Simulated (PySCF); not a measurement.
Gas-phase reaction: 3 (CH3)2NH = NH + 2 NH3 + 2 C3H7 (i-propyl)

Method: PySCF energies plus ideal-gas RRHO corrections (1 bar). † marks an energy on the PBE0/def2-TZVP geometry and frequencies; other levels use their own. 6-31G* has spherical d functions here. Open shells (unrestricted): NH (multiplicity 3), C3H7 (i-propyl) (multiplicity 2); the rest are closed-shell singlets. B3LYP is the form with VWN-RPA correlation. The harmonic model lacks anharmonicity and excited electronic states, which grow with temperature; levels with a mode under 35 cm⁻¹ are left out. Internal rotation in (CH3)2NH, C3H7 (i-propyl) is treated as a harmonic vibration of one conformer, which makes the entropy rough.

ΔH° and ΔS° at 298 K: B3LYP/6-31G* 526 kJ, 339 J/K; BLYP/def2-TZVP† 459 kJ, 340 J/K; HF/def2-TZVP† 224 kJ, 340 J/K; M06-2X/def2-TZVP† 519 kJ, 340 J/K.

With the heat capacities included, give log10 K (1 bar) at 1000, 1200, 1400, 1600, 1800 K from B3LYP/6-31G*, BLYP/def2-TZVP†, HF/def2-TZVP†, M06-2X/def2-TZVP†.


```json
[
 {"T (K)": "1000", "B3LYP/6-31G*": "-9.0", "BLYP/def2-TZVP†": "-5.5", "HF/def2-TZVP†": "6.8", "M06-2X/def2-TZVP†": "-8.7"},
 {"T (K)": "1200", "B3LYP/6-31G*": "-4.4", "BLYP/def2-TZVP†": "-1.5", "HF/def2-TZVP†": "8.8", "M06-2X/def2-TZVP†": "-4.1"},
 {"T (K)": "1400", "B3LYP/6-31G*": "-1.1", "BLYP/def2-TZVP†": "1.4", "HF/def2-TZVP†": "10.2", "M06-2X/def2-TZVP†": "-0.8"},
 {"T (K)": "1600", "B3LYP/6-31G*": "1.3", "BLYP/def2-TZVP†": "3.5", "HF/def2-TZVP†": "11.2", "M06-2X/def2-TZVP†": "1.6"},
 {"T (K)": "1800", "B3LYP/6-31G*": "3.2", "BLYP/def2-TZVP†": "5.2", "HF/def2-TZVP†": "12.0", "M06-2X/def2-TZVP†": "3.5"}
]
```
